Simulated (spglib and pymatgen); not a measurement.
**Ce2Re2Si2C in C2/m**

```cif
data_C2Ce4Re4Si4
_chemical_formula_sum 'Ce4 Si4 Re4 C2'
_space_group_name_H-M_alt 'C2/m'
_space_group_IT_number 12
_space_group_name_Hall '-C 2y'
_cell_length_a 11.13353
_cell_length_b 4.14010
_cell_length_c 7.14877
_cell_angle_alpha 90.000
_cell_angle_beta 129.160
_cell_angle_gamma 90.000
loop_
_atom_site_label
_atom_site_type_symbol
_atom_site_symmetry_multiplicity
_atom_site_Wyckoff_symbol
_atom_site_fract_x
_atom_site_fract_y
_atom_site_fract_z
_atom_site_occupancy
Ce1 Ce 4 i 0.07005 0.50000 0.29966 1
Si1 Si 4 i 0.15044 0.00000 0.70232 1
Re1 Re 4 i 0.20558 0.00000 0.09202 1
C1 C 2 a 0.00000 0.00000 0.00000 1
```

Task: How many optical modes are there at Γ, of which symmetry, and which show in IR and Raman spectra?

Result: Point group 2/m, 7 atoms in the primitive cell, 21 modes. Γ = 6Ag + 3Bg + 4Au + 8Bu. Acoustic: Au + 2Bu. IR active: 3Au + 6Bu. Raman active: 6Ag + 3Bg. Silent: none. (Labels as in phonopy's character tables, standard setting.)

Structure: Materials Project mp-1025285, relaxed with DFT. Analysis: spglib and pymatgen, 0.01 Å.
